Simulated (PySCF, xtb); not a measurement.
C4H6ClF, SMILES F[C@H](C(=C)Cl)C. Other conformers were not sampled.

Harmonic wavenumbers (cm⁻¹) from GFN2-xTB run with xtb at its own minimum, in rising order: 53, 188, 195, 264, 314, 389, 435, 559, 689, 716, 855, 889, 927, 1049, 1078, 1094, 1139, 1266, 1290, 1373, 1391, 1467, 1481, 1696, 2897, 3050, 3052, 3064, 3121, 3156.

### Question
What does PBE-D3(BJ)/def2-SVP (PySCF 2.14.0) give at its own minimum? (Estimate from the structure and the level; the computed values follow.)

### Answer
79, 216, 230, 285, 334, 404, 443, 570, 690, 717, 818, 856, 901, 1028, 1074, 1089, 1141, 1290, 1304, 1333, 1337, 1407, 1417, 1664, 2951, 2989, 3088, 3097, 3104, 3214. Paired by order, the mean absolute difference is 28 cm⁻¹ and the zero-point energies are 55.9 and 55.8 kcal/mol.
